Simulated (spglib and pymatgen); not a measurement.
# Er$_{2}$CuNi: a form to analyse

This cell was written in a non-standard basis with a shifted origin.

```
CELL_PARAMETERS angstrom
     -3.47658     0.12610    -4.46275
     -3.36897    -0.00742     4.10160
      7.62325     2.64723    -5.86388
ATOMIC_POSITIONS crystal
  Cu 0.24982 0.25137 0.62104
  Er 0.24982 0.25137 0.33232
  Er 0.74982 0.25137 0.55461
  Ni 0.74982 0.25137 0.26595
```

Q: Determine the space group and list the independent atoms.

A: Orthorhombic, point group mm2, Pearson symbol oS8; the primitive cell holds 4 atoms. Sites, in one of the equivalent choices of origin:

Space group Amm2 (No. 38); a = 4.3397 Å, b = 3.6312 Å, c = 9.9753 Å, α = β = γ = 90.00°

```
atom  site  symmetry       x       y       z
----  ----  --------  ------  ------  ------
Er      2b       mm2  0.5000  0.5000  0.6388
Er      2a       mm2  0.0000  0.0000  0.8611
Cu      2b       mm2  0.5000  0.5000  0.9276
Ni      2a       mm2  0.0000  0.0000  0.5725
```

Structure: Materials Project mp-1225072, relaxed with DFT. Worked out with spglib and pymatgen to 0.01 Å.
